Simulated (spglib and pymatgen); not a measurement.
# Dy$_{2}$(Ga$_{3}$Ru)$_{3}$ in Cmcm

Space group Cmcm (No. 63); a = 12.722 Å, b = 7.522 Å, c = 9.658 Å, α = 90.00°, β = 90.00°, γ = 90.00°

| atom | site | symmetry | x | y | z |
|---|---|---|---|---|---|
| Dy | 8g | ..m | 0.3390 | 0.3369 | 0.2500 |
| Ga | 4c | m2m | 0.0000 | 0.1346 | 0.2500 |
| Ga | 8f | m.. | 0.0000 | 0.6612 | 0.0621 |
| Ga | 8g | ..m | 0.1072 | 0.4471 | 0.2500 |
| Ga | 16h | 1 | 0.1635 | 0.1754 | 0.0765 |
| Ru | 4a | 2/m.. | 0.0000 | 0.0000 | 0.0000 |
| Ru | 8e | 2.. | 0.3230 | 0.0000 | 0.0000 |

Question: How many optical modes are there at Γ, of which symmetry, and which show in IR and Raman spectra?

Answer: Point group mmm, 28 atoms in the primitive cell, 84 modes. Γ = 11Ag + 11B1g + 8B2g + 9B3g + 8Au + 12B1u + 14B2u + 11B3u. Acoustic: B1u + B2u + B3u. IR active: 11B1u + 13B2u + 10B3u. Raman active: 11Ag + 11B1g + 8B2g + 9B3g. Silent: 8Au. (Labels as in phonopy's character tables, standard setting.)

Question: Can this crystal be polar, piezoelectric or chiral, and how many independent tensor components has it?

Answer: 
- Point group = mmm
- Centre of inversion = yes
- Chiral (Sohncke) group = no
- Spontaneous polarisation = forbidden
- Dielectric tensor = 3 independent; non-zero ε11, ε22, ε33
- Piezoelectric tensor = all zero
- Elastic tensor = 9 independent; non-zero C11, C12, C13, C22, C23, C33, C44, C55, C66

(Cartesian frame: a along x, b in the xy plane; Voigt indices.)

The structure is the DFT-relaxed one (GGA, GGA+U or r2SCAN) of Materials Project entry mp-22627. (spglib and pymatgen; tolerance 0.01 Å.)
